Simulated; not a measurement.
**KMgF3 (Pm-3m): the dielectric response by several routes**

Wanted: ε∞ of KMgF3 (Pm-3m) from perturbation theory, a sum over states and the RPA step of G0W0, with cost.

Calculated with an electronic-structure code; linear response on PBE, plane waves, PAW.

## (1) The starting structure

It takes space group Pm-3m (No. 221, cubic). Conventional cell: a = 3.986 Å, b = 3.986 Å, c = 3.986 Å, α = 90.00°, β = 90.00°, γ = 90.00°. K has 12 F at 2.82 Å nearest. Nearest to Mg lie 6 F at 1.99 Å. Nearest to F lie 2 Mg at 1.99 Å and 4 K at 2.82 Å. Farther neighbours and most contacts between anions are not listed.

The cell and positions come from the Crystallography Open Database and are kept as given unless a step says otherwise.

## (2) Response to a homogeneous field

ε∞ sets how strongly the crystal screens. Perturbation theory gives it with local fields and without a sum over empty bands.

This step: dielectric response by perturbation theory, PBE, plane waves, PAW; PAW set soft_1.

input.yaml reads:

```yaml
crystal:
  lattice:
    - [3.9859, 0.0, 0.0]
    - [0.0, 3.9859, 0.0]
    - [0.0, 0.0, 3.9859]
  atoms:
    - { symbol: K, position: [0.5, 0.5, 0.5] }
    - { symbol: Mg, position: [0.0, 0.0, 0.0] }
    - { symbol: F, position: [0.5, 0.0, 0.0] }
    - { symbol: F, position: [0.0, 0.5, 0.0] }
    - { symbol: F, position: [0.0, 0.0, 0.5] }
kpoints:
  mp_grid: { grid: [6, 6, 6] }
hamiltonian:
  xc: pbe
  pseudopotentials: { kind: paw, paw: { folder: soft_1 } }
scf:
  occupations: { method: fixed }
dielectric: {}
```

Command:

```
$ dft run input.yaml --threads 2 --pin off --max-ram 92160MiB --backend cuda --events-out ev --progress --plain --runs-dir out --devices 1 --max-vram 13GiB
```

Numbers of over 12 decimals in the logs are rounded to 6 here.

The log of the run:

```text
GPUs: using 1 of 1 available (devices: 1).
Engine: dft, x86_64-unknown-linux-gnu
Pseudopotentials: kind: paw
Pseudopotential: K, paw, valence charge 9, recommended cutoff 420 eV (normal), soft_1/K.paw
Pseudopotential: Mg, paw, valence charge 10, recommended cutoff 420 eV (normal), soft_1/Mg.paw
Pseudopotential: F, paw, valence charge 7, recommended cutoff 420 eV (normal), soft_1/F.paw
Functional definition: PBE
  parameter kappa = 0.804
  parameter beta = 0.066725
  exchange = pbe_x(kappa = kappa, mu = beta*pi^2/3)
  correlation = pbe_c(beta = beta)
device memory: the entry about to start is reckoned to put 1.3 GiB on a device that reports 52.5 GiB free (of which the cap on the GPU budget leaves the run 13.0 GiB)
GPU FFT provider: cuFFT
GPU libraries: cuBLAS 13.8.2, cuFFT 12.4.0, cuSOLVER 12.3.4
Crystal: 5 atoms, lattice volume = 63.326 Å³
Basis set: ecut = 420 eV, 1237 PW (Γ), exchange–correlation on 54×54×54 points (8 copies of the dense FFT grid, shifted against one another)
Bands: 25, of which v1, the nominal top of the filled ones, is band 20 counted from 1 (19 counted from 0)
Symmetry: 48 space group operations
k-points: 40 of 216 (irreducible under 8 space group operations, time reversal used)
Non-local potential: K, projectors of the file, l = 0: 3, l = 1: 2, l = 2: 2
Non-local potential: Mg, projectors of the file, l = 0: 3, l = 1: 2, l = 2: 1
Non-local potential: F, projectors of the file, l = 0: 2, l = 1: 2, l = 2: 1
PAW form: soft (Blöchl's): semilocal exchange-correlation on the pseudo side does not see the compensation charge
PAW one-centre angular grid: K, 110 points (default); XC on 64 Gauss nodes
PAW one-centre angular grid: Mg, 110 points (default); XC on 64 Gauss nodes
PAW one-centre angular grid: F, 110 points (default); XC on 64 Gauss nodes
Initial density: superposition of atomic densities (chi_scale 0.1, normalization cell, long waves kept (reshape's long-wave potential 0.00 eV rms))
Initial wavefunctions: pseudopotential atomic-orbital guess
GPU buffer pool allocated for 19683 grid points (all kernels)
GPU transforms: local potential and band sums: pruned to the plane-wave sphere, on 27×27×27
Functional: x = pbe(κ = 0.804, μ = 0.219515), c = pbe(β = 0.066725)
SCF iter   1: F=—  HF=-5897.934915 eV  |F-HF|=—  |Δ(HF+E_count)|=         —  Δρ=1.38e-1  dr2=9.73e0  ethr=3.10e-3  ⟨swp⟩=4.0  Hψ=4400  notcnv=0  defer=57
preconditioner: auto → Resta (q_TF=auto, 2.527 Å⁻¹)  ε∞=3.6  [insulator: Δε(μ)=4.860 eV  Ē_g=15.864 eV  n_scr=18 (ndim 8)  ℏωp=25.6 eV  f_vac=0.000  ε∞_Penn≈3.6]
SCF iter   2: F=—  HF=-5895.012851 eV  |F-HF|=—  |Δ(HF+E_count)|=    2.92e0  Δρ=4.81e-2  dr2=1.22e0  ethr=3.10e-3  ⟨swp⟩=3.1  Hψ=2372  notcnv=0  defer=95
SCF iter   3: F=—  HF=-5894.765643 eV  |F-HF|=—  |Δ(HF+E_count)|=   2.47e-1  Δρ=2.09e-2  dr2=3.31e-1  ethr=3.05e-3  ⟨swp⟩=2.5  Hψ=1870  notcnv=0  defer=64
SCF iter   4: F=—  HF=-5894.700285 eV  |F-HF|=—  |Δ(HF+E_count)|=   6.54e-2  Δρ=5.04e-3  dr2=1.34e-2  ethr=8.26e-4  ⟨swp⟩=3.0  Hψ=1825  notcnv=0  defer=106
SCF iter   5: F=—  HF=-5894.704017 eV  |F-HF|=—  |Δ(HF+E_count)|=   3.73e-3  Δρ=1.09e-3  dr2=4.18e-4  ethr=3.35e-5  ⟨swp⟩=2.1  Hψ=1992  notcnv=0  defer=106
SCF iter   6: F=—  HF=-5894.704271 eV  |F-HF|=—  |Δ(HF+E_count)|=   2.54e-4  Δρ=2.52e-4  dr2=2.78e-5  ethr=1.04e-6  ⟨swp⟩=2.0  Hψ=2034  notcnv=0  defer=110
SCF iter   7: F=—  HF=-5894.704314 eV  |F-HF|=—  |Δ(HF+E_count)|=   4.25e-5  Δρ=3.45e-5  dr2=4.10e-7  ethr=6.96e-8  ⟨swp⟩=2.0  Hψ=1822  notcnv=0  defer=107
SCF iter   8: F=—  HF=-5894.704537 eV  |F-HF|=—  |Δ(HF+E_count)|=   2.23e-4  Δρ=5.29e-6  dr2=1.59e-8  ethr=1.03e-9  ⟨swp⟩=2.0  Hψ=1753  notcnv=0  defer=58
SCF iter   9: F=—  HF=-5894.704537 eV  |F-HF|=—  |Δ(HF+E_count)|=   2.54e-8  Δρ=8.63e-7  dr2=3.86e-10  ethr=3.98e-11  ⟨swp⟩=2.0  Hψ=1606  notcnv=0  defer=58
SCF iter  10: F=-5894.704537 eV  HF=-5894.704537 eV  |F-HF|=7.28e-12  |Δ(HF+E_count)|=  6.96e-10  Δρ=1.23e-7  dr2=6.78e-12  ethr=1.00e-12  ⟨swp⟩=9.5  Hψ=4370  notcnv=0
SCF 1 converged in 10 iterations: F = -5894.704537 eV  dr2 = 6.78e-12
  greatest PAW one-centre occupation: 1.000 electrons in one spin orbital (limit 2), on the Mg atom at site 1 (counted from 0), in its partial waves of l = 0
the response reads at least the filled bands of the reference SCF and the lowest empty band at each k-point, and that SCF's band table does not vouch for those bands. The notice of the band table in this run's record says why
device memory: the entry about to start is reckoned to put 0.1 GiB on a device that reports 53.0 GiB free (of which the cap on the GPU budget leaves the run 13.0 GiB)
device memory: the entry about to start is reckoned to put 0.7 GiB on a device that reports 53.0 GiB free (of which the cap on the GPU budget leaves the run 13.0 GiB)
DFPT response loops at Γ: preconditioner auto → none (the input reference at scf.mixing.eps_inf says where Resta's filter doesn't serve); β = 0.50; Broyden in place of MSR1
SCF converged after 10 iterations
Free energy (F): -5894.704537 eV
Harris-Foulkes:  -5894.704537 eV  (|F-HF|=7.28e-12)
Internal energy: -5894.704537 eV  (E = F + TS)
E sigma→0 (E₀):  -5894.704537 eV
Fermi energy:    2.822184 eV
--- Per-component energies (eV) ---
  E_band       = -500.998943
  E_kinetic    = 925.270663
  E_local      = -3841.535642  (includes V_loc(G=0)·N_el)
  E_nonlocal   = 468.985020
  E_hartree    = 1369.490446
  E_xc         = -396.724200
  E_vxc        = -500.777139  (∫ρ·V_xc dr)
  E_paw        = -1698.555141  (= ΣΔE_a)
  E_vpaw       = -291.924728  (= ΣTr[D̂ρ^β])
  E_aug_tail   = 0.001871  (compensation charges beyond the density's cutoff)
  E_ewald      = -2721.637555
  E_smearing   = -0.000000  (= −TS)
  E_closure    = -0.000000  (closes the sum)
  Σ components = -5894.704537   (vs F -5894.704537, Δ=0.00e0)
--- Band table (eV; the first three rows and the last of 40) ---
  k-point 0: bands = [... 16 lower, 2.1978, 2.5015, 2.5015, 2.5015, 10.1563, 12.9138, 12.9138, 15.0380, ... 1 higher]
  k-point 1: bands = [... 16 lower, 2.1419, 2.2450, 2.4486, 2.4486, 10.6374, 13.1558, 13.2001, 15.1603, ... 1 higher]
  k-point 2: bands = [... 16 lower, 2.0247, 2.0247, 2.3453, 2.3453, 11.8130, 13.6623, 13.6675, 15.4424, ... 1 higher]
  k-point 39: bands = [... 16 lower, 1.7158, 2.8222, 2.8222, 2.8222, 13.2845, 13.2845, 13.2845, 16.7873, ... 1 higher]
--- Dielectric response (ions clamped): 1 representative field direction + reference, on 40 of 216 k-points (Σ response iterations 7) ---
  k mesh reduced under 8 symmetry operations, with k and −k counted as one. Each operation leaves every solved perturbation unchanged. A smaller set is not considered because the run solves the response to a homogeneous field
  ε∞ (high-frequency dielectric tensor):
        2.093801    -0.000000     0.000000
        0.000000     2.093801     0.000000
       -0.000000     0.000000     2.093801
  Born effective charges Z* (e; rows j = field, columns β = displacement):
    site 0:
         1.18755    0.00000   -0.00000
        -0.00000    1.18755    0.00000
        -0.00000    0.00000    1.18755
    site 1:
         2.00720    0.00000    0.00000
        -0.00000    2.00720    0.00000
        -0.00000    0.00000    2.00720
    site 2:
        -1.27428   -0.00000   -0.00000
         0.00000   -0.96024    0.00000
         0.00000    0.00000   -0.96024
    site 3:
        -0.96024   -0.00000    0.00000
        -0.00000   -1.27428    0.00000
         0.00000    0.00000   -0.96024
    site 4:
        -0.96024    0.00000    0.00000
        -0.00000   -0.96024    0.00000
         0.00000    0.00000   -1.27428
  Z* charge neutrality: 2.492e-5 e pre-enforcement
  k-mesh period / interband length: 23.9 Å / 0.84 Å = 28.32 at k = (0.0000, 0.0000, 0.0000), direct gap 7.655 eV — 14 or more, which is no proof of convergence
```

Wall time 8.4 s (1 × NVIDIA H100 80GB HBM3 (shared by 6 runs) with 2 threads of AMD EPYC 7R13 (Zen 3), shared host); peak memory 1 GiB; 7.8 s of CPU time.

In the SCF lines HF is the Harris–Foulkes energy and dr2 the Hartree energy of the density residual, in eV; the loop may stop once dr2 is under the threshold and the program's other checks hold. Hψ counts applications of the Hamiltonian.

One over ε∞ averages 0.48, above the quarter of exact exchange in PBE0, which should therefore fall short.

High-frequency dielectric tensor:

```
2.09 0.00 0.00
0.00 2.09 0.00
0.00 0.00 2.09
```

Born effective charge (e), principal values of the symmetric part by kind of site:

| atom | atoms with these values | low | middle | high | mean |
| --- | --- | --- | --- | --- | --- |
| K1 | 1 | 1.19 | 1.19 | 1.19 | 1.19 |
| Mg2 | 1 | 2.01 | 2.01 | 2.01 | 2.01 |
| F3 | 3 | -1.27 | -0.96 | -0.96 | -1.06 |

In full for F3:

```
-1.27  0.00  0.00
 0.00 -0.96  0.00
 0.00  0.00 -0.96
```

## (3) Independent-particle spectrum

The independent-particle spectrum shows where the oscillator strength lies, before excitons and local fields.

This step: independent-particle optics on PBE, plane waves, PAW; PAW set soft_1.

input.yaml, as its differences from that of step 2:

```diff
@@ -18,2 +18,4 @@
   occupations: { method: fixed }
-dielectric: {}
+  n_extra_bands: 43
+output:
+  optics: { e_range: [0, 25], de: 0.1, sigma: 0.2 }
```

The log of the run:

```text
[...]
GPUs: using 1 of 1 available (devices: 1).
[...]
GPU FFT provider: cuFFT
GPU libraries: cuBLAS 13.8.2, cuFFT 12.4.0, cuSOLVER 12.3.4
Crystal: 5 atoms, lattice volume = 63.326 Å³
Basis set: ecut = 420 eV, 1237 PW (Γ)
Bands: 63, of which v1, the nominal top of the filled ones, is band 20 counted from 1 (19 counted from 0)
[... 1 set-up line left out ...]
[...]
k-points: 20 of 216
[...]
GPU buffer pool allocated for 19683 grid points (all kernels)
[...]
SCF iter   1: F=—  HF=-5897.934369 eV  |F-HF|=—  |Δ(HF+E_count)|=         —  Δρ=1.37e-1  dr2=9.67e0  ethr=3.10e-3  ⟨swp⟩=4.1  Hψ=4661  notcnv=0  defer=770
[...]
SCF iter  10: F=-5894.704552 eV  HF=-5894.704552 eV  |F-HF|=9.09e-13  |Δ(HF+E_count)|=  1.09e-10  Δρ=2.08e-8  dr2=2.14e-13  ethr=1.00e-12  ⟨swp⟩=14.7  Hψ=9966  notcnv=0
SCF 1 converged in 10 iterations: F = -5894.704552 eV  dr2 = 2.14e-13
[...]
Optics k sum: 0 of 20 k-points
Optics k sum: 1 of 20 k-points
[...]
Optics k sum: 20 of 20 k-points
[...]
SCF converged after 10 iterations
Free energy (F): -5894.704552 eV
[...]
Internal energy: -5894.704552 eV  (E = F + TS)
E sigma→0 (E₀):  -5894.704552 eV
Fermi energy:    2.822588 eV
[...]
--- Band table (eV; the first three rows and the last of 20) ---
  k-point 0: bands = [... 16 lower, 2.1982, 2.5020, 2.5020, 2.5020, 10.1565, 12.9139, 12.9139, 15.0379, ... 39 higher]
  k-point 1: bands = [... 16 lower, 2.1423, 2.2455, 2.4491, 2.4491, 10.6377, 13.1559, 13.2002, 15.1602, ... 39 higher]
  k-point 2: bands = [... 16 lower, 2.0251, 2.0251, 2.3458, 2.3458, 11.8133, 13.6624, 13.6676, 15.4423, ... 39 higher]
  k-point 19: bands = [... 16 lower, 1.7167, 2.8226, 2.8226, 2.8226, 13.2845, 13.2845, 13.2845, 16.7872, ... 39 higher]
```

The job ended after 17 s (1 × NVIDIA H100 80GB HBM3 (shared by 6 runs) with 2 threads; peak memory 1.2 GiB).

This step gave:

* ε∞ without local fields (xx, yy, zz): 2.170, 2.170, 2.170
* electrons in the f-sum (xx, yy, zz): 21.00, 21.00, 21.00
* bands in the explicit sum (the static value is completed to all bands): 63

The sum gives ε∞ = 2.17 without local fields.

The ε₂, xx=yy=zz has structure finer than the step of the table below, so its rows give means over 1 eV, whole bins alone (the curve runs from 0 to 25 eV). Peaks (eV: height): 11.5: 2.71, 16.3: 1.74, 17.8: 1.93, 20.0: 3.17, 21.7: 4.63, 23.4: 1.67.

Independent particles, no local fields, Gaussian width 0.2 eV. ε₂, xx=yy=zz against photon energy; means over each step:

```
photon energy (eV)  ε₂, xx=yy=zz
                 6             0
                 7       0.00143
                 8         0.277
                 9         0.565
                10         0.795
                11          2.09
                12          1.72
                13          1.32
                14         0.692
                15         0.798
                16          1.23
                17          1.07
                18          1.63
                19          1.93
                20          2.92
                21          2.37
                22          3.08
                23          1.02
                24         0.897
```

The loss function, xx=yy=zz has structure finer than the step of the table below, so its rows give means over 1 eV, whole bins alone (the curve runs from 0 to 25 eV). Peaks (eV: height): 12.0: 0.437, 20.9: 0.502, 23.0: 1.39, 24.0: 1.38.

Independent particles, no local fields, Gaussian width 0.2 eV. Table of loss function, xx=yy=zz by photon energy; means over each step:

| photon energy (eV) | loss function, xx=yy=zz |
| --- | --- |
| 6 | 0 |
| 7 | 1.9e-4 |
| 8 | 0.0327 |
| 9 | 0.0655 |
| 10 | 0.0753 |
| 11 | 0.154 |
| 12 | 0.347 |
| 13 | 0.313 |
| 14 | 0.241 |
| 15 | 0.187 |
| 16 | 0.186 |
| 17 | 0.180 |
| 18 | 0.233 |
| 19 | 0.218 |
| 20 | 0.250 |
| 21 | 0.346 |
| 22 | 0.258 |
| 23 | 0.869 |
| 24 | 1.08 |

## (4) RPA screening from the G0W0 run

G0W0 replaces the xc potential by the self-energy, built once from these orbitals. Only a window of levels is corrected, while the sums run over the empty bands that the input names. This step takes PAW set soft_1 files.

This step: G0W0 on PBE, plane waves, PAW; PAW set soft_1.

input.yaml, the sections that differ from step 3:

```yaml
kpoints:
  mp_grid: { grid: [4, 4, 4] }
scf:
  occupations: { method: fixed }
gw:
  n_empty_bands: 406
  ecut_chi: 200.0
  qp_bands: [v2, c2]
  qp_kpoints: band_edges
  screening: { model: contour_deformation }
# crystal, hamiltonian: as in step 3
# output: removed
```

The log of the run:

```text
GPUs: using 1 of 1 available (devices: 1).
[...]
GPU FFT provider: cuFFT
GPU libraries: cuBLAS 13.8.2, cuFFT 12.4.0, cuSOLVER 12.3.4
Crystal: 5 atoms, lattice volume = 63.326 Å³
Basis set: ecut = 420 eV, 1237 PW (Γ)
Bands: 25, of which v1, the nominal top of the filled ones, is band 20 counted from 1 (19 counted from 0)
[... 1 set-up line left out ...]
[...]
k-points: 10 of 64
[...]
1    22     13.4064    -5.8786    -3.5546   -11.4573  0.8856    15.4503    15.4306  root
[...]
9    19      2.8226   -32.0704     5.2878   -24.1569  0.8076     0.1369     0.1968  root
     9    20      2.8226   -32.0704     5.2878   -24.1569  0.8076     0.1369     0.1968  root
     9    21     13.2845    -6.2326    -3.6462   -11.9028  0.8864    15.3278    15.3086  root
     9    22     13.2845    -6.2326    -3.6462   -11.9028  0.8864    15.3278    15.3086  root
[key lines of the parts left out:]
SCF converged after 8 iterations
Free energy (F): -5894.704414 eV
Fermi energy:    2.822569 eV
```

Wall time 21 s (1 × NVIDIA H100 80GB HBM3 (shared by 6 runs) with 2 threads); peak memory 1.4 GiB; 17 s of CPU time.

Numbers from this step:

```yaml
bands_summed: 426
rpa_eps_infinity_on_this_mesh_eigenvalues: 2.007, 2.007, 2.007
plane_waves_in_the_screening_matrix: 437
g0w0_gap_on_the_mesh: 11.34 eV
k_of_the_valence_top: -0.5, -0.5, -0.5
k_of_the_conduction_bottom: 0, 0, 0
starting_gap_on_the_mesh: 7.334 eV
least_direct_g0w0_gap_on_the_computed_points: 11.67 eV
```

The gap on the mesh goes from 7.33 eV to 11.34 eV, a correction of +4.00 eV. Between the two edge states, bare exchange in place of the xc potential would open the gap by 12.59 eV, and correlation takes back 8.59 eV.

Mean over the mesh in bins of 0.25 1/Å. Table of static inverse dielectric function, diagonal by length of q+G:

```
length of q+G (Å⁻¹)  static inverse dielectric function, diagonal
               0.50                                         0.522
               0.73                                         0.545
               0.96                                         0.573
               1.25                                         0.615
               1.53                                         0.654
               1.76                                         0.684
               2.04                                         0.723
               2.27                                         0.753
               2.51                                         0.782
               2.76                                         0.812
               3.01                                         0.836
               3.25                                         0.858
               3.49                                         0.875
               3.73                                         0.890
               3.99                                         0.904
               4.25                                         0.916
               4.50                                         0.925
               4.76                                         0.934
               5.01                                         0.942
               5.26                                         0.949
               5.51                                         0.956
               5.75                                         0.961
               6.00                                         0.966
               6.25                                         0.971
               6.50                                         0.975
               6.75                                         0.979
               7.00                                         0.982
               7.19                                         0.984
```

## (5) The values together

Times are wall times on 1 × NVIDIA H100 80GB HBM3 (shared by 6 runs) with 2 threads of AMD EPYC 7R13 (Zen 3), shared host, good to a factor of about two.

```csv
method,mesh,"ε∞, low",middle,high,mean,time
perturbation theory (local fields and xc kernel),6×6×6,2.09,2.09,2.09,2.09,8.4 s
sum over states (no local fields),6×6×6,2.17,2.17,2.17,2.17,17 s
"RPA with local fields, on the GW mesh",4×4×4,2.01,2.01,2.01,2.01,21 s
```

## (6) Summary of results

| Item | Value |
| --- | --- |
| perturbation theory (local fields and xc kernel) | 2.09, 2.09, 2.09 |
| sum over states (no local fields) | 2.17, 2.17, 2.17 |
| RPA with local fields, on the GW mesh | 2.01, 2.01, 2.01 |

What this shows: Mean Born effective charge: K1 1.19, Mg2 2.01, F3 -1.06 e. Distinct peaks of the ε₂, xx=yy=zz stand at 11.5, 16.3, 17.8, 20.0 and 21.7 eV; the one at 21.7 eV is strongest. Distinct peaks of the loss function, xx=yy=zz stand at 12.0, 20.9, 23.0 and 24.0 eV; the one at 23 eV is strongest. The sum without local fields gives 2.17 in the mean against 2.09 by perturbation theory; local fields lower ε∞ and the xc kernel gives part of it back, though the sum also carries the error of its own mesh. The RPA values on the 4×4×4 mesh average 0.96 times those of perturbation theory (means 2.01 and 2.09). Without the xc kernel RPA should lie a little lower, as the mean does. PBE usually puts the gap too low, which tends to raise ε∞. Ions are clamped, so the lattice part of the static constant is not in these numbers.

[Paths, hosts, dates, memory and timing lines, banners, echoed tables and standing remarks are left out of the program output.]

[Logs are printed without paths, hosts, clocks, repeated set-up lines and the standing remarks that a program may print on its own settings, such as how far it seeks lower states.]

[Runs of the session that timed out or met a known fault of the program may be left out.]

[Cells called generated may have been cut or substituted from an entry of the Crystallography Open Database or the Materials Project.]

[Hosts, paths, dates, database ids (printed as entryN), source tags and the programs' standing remarks are cut or masked in the printed files.]
